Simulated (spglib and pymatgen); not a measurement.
K4Cu4Cl10O: one structure

Space group C2/c (No. 15); a = 14.6631 Å, b = 14.8872 Å, c = 8.9124 Å, α = γ = 90.00°, β = 104.03°

| atom | site | symmetry | x | y | z |
|---|---|---|---|---|---|
| K | 8f | 1 | 0.1303 | 0.4238 | 0.1328 |
| K | 8f | 1 | 0.1591 | 0.1292 | 0.3768 |
| Cu | 8f | 1 | 0.4082 | 0.3587 | 0.1160 |
| Cu | 8f | 1 | 0.0615 | 0.7062 | 0.1314 |
| Cl | 8f | 1 | 0.2047 | 0.0603 | 0.0416 |
| Cl | 4e | 2 | 0.0000 | 0.0209 | 0.7500 |
| Cl | 8f | 1 | 0.3044 | 0.2947 | 0.2748 |
| Cl | 8f | 1 | 0.1218 | 0.3838 | 0.4781 |
| Cl | 8f | 1 | 0.0504 | 0.2246 | 0.0828 |
| Cl | 4e | 2 | 0.0000 | 0.5847 | 0.2500 |
| O | 4e | 2 | 0.0000 | 0.2172 | 0.7500 |

### Question
List the spots of the zero-order Laue zone for the beam along [011].

### Answer
one of each Friedel pair, out to 0.43 1/Å (kinematic intensities, thin crystal, no double diffraction; above 0.5 % of the strongest):

```tsv
hkl	g (1/Å)	d (Å)	I (%)
1 1 -1	0.137	7.276	7.7
200	0.141	7.113	27
1 -1 1	0.164	6.112	26
3 1 -1	0.225	4.448	18
0 2 -2	0.267	3.739	5.6
3 -1 1	0.272	3.672	5.1
2 2 -2	0.275	3.638	100
400	0.281	3.556	38
2 -2 2	0.327	3.056	52
4 2 -2	0.345	2.898	62
5 1 -1	0.349	2.866	52
1 3 -3	0.393	2.547	27
5 -1 1	0.401	2.491	1.9
3 3 -3	0.412	2.425	17
600	0.422	2.371	7.7
4 -2 2	0.427	2.343	26
```

Coordinates from mp-561512 of the Materials Project (computed, not measured). (spglib and pymatgen; tolerance 0.01 Å.)
